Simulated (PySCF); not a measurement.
Gas-phase reaction: 2 TaCl3NH + 4 Cl ⇌ 2 TaCl5 + N2H2

Energies from PySCF, thermal terms from the rigid-rotor harmonic-oscillator model, ideal gas at 1 bar. † marks an energy on the PBE0/def2-TZVP geometry and frequencies. MP2 and CCSD(T) freeze the core. Open shells (unrestricted): Cl (multiplicity 2); the rest are closed-shell singlets. Spin-orbit splitting is ignored; it lowers the true energy and changes the entropy of Cl. Ta: scalar-relativistic def2 core potential, no spin-orbit coupling. TaCl3NH: computed as isolated molecules; such fragments, hydroxides, amides, oligomers or adducts are transient or little studied in the gas. MP2 isn't extrapolated to the basis-set limit. CCSD(T) isn't extrapolated to the basis-set limit.

MP2/def2-SVP† gives ΔH°(298 K) = -717 kJ.

Question: What do PBE0/def2-QZVP†, CCSD(T)/def2-SVP†, M06-2X/def2-TZVP† give?

Answer: PBE0/def2-QZVP†: -842 kJ; CCSD(T)/def2-SVP†: -725 kJ; M06-2X/def2-TZVP†: -824 kJ. For scale, ΔH°(298 K) is -717 kJ at this level, -855 kJ at ωB97M-V/def2-TZVP†, and runs from -1084 to -495 kJ over the 17 levels computed.
